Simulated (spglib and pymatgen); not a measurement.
# SmTiClO3: a form to analyse

Space group C2/m (No. 12); a = 9.848 Å, b = 3.974 Å, c = 10.162 Å, α = 90.00°, β = 106.67°, γ = 90.00°

```csv
atom,site,symmetry,x,y,z
Sm,4i,m,0.2202,0.0000,0.2057
Ti,4i,m,0.3797,0.0000,0.5662
Cl,4i,m,0.3865,0.5000,0.0955
O,4i,m,0.1677,0.0000,0.4386
O,4i,m,0.1488,0.5000,0.2588
O,4i,m,0.4234,0.0000,0.3787
```

### Question
Compute the powder pattern for Cu Kα radiation (λ = 1.54184 Å).

### Answer
Simulated powder pattern, Cu Kα, λ = 1.54184 Å (kinematic, ideal powder, no thermal factors, no anomalous dispersion; the 30 strongest lines at most, above 1 %, up to 2θ = 90°):

```tsv
2θ (°)	d (Å)	I/Imax (%)	hkl
18.23	4.868	23	(002)
18.81	4.717	56	(200)
22.16	4.011	13	(-2 0 2)
23.19	3.835	18	(201)
25.00	3.561	100	(-1 1 1)
27.49	3.245	20	(003)
29.92	2.986	26	(202)
32.18	2.782	12	(112)
34.84	2.575	30	(-1 1 3)
35.48	2.530	50	(-3 1 1)
36.36	2.471	26	(-2 0 4)
37.29	2.411	16	(-4 0 2)
37.89	2.374	12	(203)
39.08	2.305	8.0	(113)
39.67	2.272	9.0	(311)
40.67	2.218	9.0	(-3 1 3)
41.92	2.155	13	(401)
42.23	2.140	13	(-1 1 4)
44.78	2.024	13	(312)
45.22	2.005	8.4	(-4 0 4)
45.65	1.987	24	(020)
46.13	1.968	8.5	(-3 1 4)
47.07	1.930	10	(114)
49.79	1.831	8.9	(220)
53.78	1.704	8.1	(510)
55.55	1.654	8.2	(222)
59.71	1.549	9.7	(-1 1 6)
59.71	1.549	11	(-2 2 4)
60.36	1.533	8.0	(-4 2 2)
62.43	1.488	11	(-5 1 5)
```

Coordinates from mp-555184 of the Materials Project (computed, not measured). Worked out with spglib and pymatgen to 0.01 Å.
